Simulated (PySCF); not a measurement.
Gas-phase reaction: SiCl3OH + 2 H3SiOH ⇌ H2SiO + H3SiSiCl3 + 2 H2O

Method: PySCF energies plus ideal-gas RRHO corrections (1 bar). † marks an energy on the PBE0/def2-TZVP geometry and frequencies; other levels use their own. MP2 freezes the core. 6-31G* has spherical d functions here. All species are closed-shell singlets. B3LYP is the form with VWN-RPA correlation. SiCl3OH, H3SiOH, H2SiO, H3SiSiCl3: computed as isolated molecules; such fragments, hydroxides, amides, oligomers or adducts are transient or little studied in the gas. MP2 isn't extrapolated to the basis-set limit.

BLYP/def2-TZVP† gives ΔH°(298 K) = 333 kJ.

Task: What do B3LYP/6-31G*, ωB97X-V/def2-TZVP†, MP2/def2-SVP† give?

Result: B3LYP/6-31G*: 369 kJ; ωB97X-V/def2-TZVP†: 386 kJ; MP2/def2-SVP†: 368 kJ. For scale, ΔH°(298 K) is 333 kJ at this level, 385 kJ at ωB97M-V/def2-TZVP†, and runs from 310 to 431 kJ over the 19 levels computed.
